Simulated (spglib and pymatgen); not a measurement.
Space group P2₁/c (No. 14); a = 5.6538 Å, b = 12.8237 Å, c = 8.7533 Å, α = γ = 90.00°, β = 100.22°

```
atom  site  symmetry       x       y       z
----  ----  --------  ------  ------  ------
Cd      4e         1  0.3205  0.4197  0.1151
Cd      4e         1  0.1330  0.7541  0.1536
S       4e         1  0.4615  0.1743  0.0161
S       4e         1  0.0968  0.0211  0.2472
O       4e         1  0.0046  0.4083  0.2544
O       4e         1  0.6881  0.2409  0.0806
O       4e         1  0.0822  0.5767  0.1621
O       4e         1  0.5081  0.3433  0.3483
O       4e         1  0.3364  0.0218  0.3659
O       4e         1  0.2494  0.2543  0.0040
```

### Question
List the spots of the zero-order Laue zone for the beam along [211].

### Answer
one of each Friedel pair, out to 0.63 1/Å (kinematic intensities, thin crystal, no double diffraction; above 0.5 % of the strongest):

```tsv
hkl	g (1/Å)	d (Å)	I (%)
0 1 -1	0.140	7.151	21
1 -1 -1	0.211	4.743	1.5
1 -2 0	0.238	4.202	1.2
1 0 -2	0.267	3.742	2.4
0 2 -2	0.280	3.575	43
1 -3 1	0.328	3.044	6.2
1 1 -3	0.371	2.697	39
2 -2 -2	0.422	2.371	50
2 -3 -1	0.427	2.340	1.4
1 -4 2	0.445	2.246	0.8
2 -1 -3	0.461	2.171	2.6
2 -4 0	0.476	2.101	14
1 2 -4	0.493	2.030	100
1 -5 3	0.573	1.747	12
1 3 -5	0.622	1.608	3.0
3 -4 -2	0.630	1.586	22
```

Structure: Materials Project mp-556680, relaxed with DFT. Worked out with spglib and pymatgen to 0.01 Å.
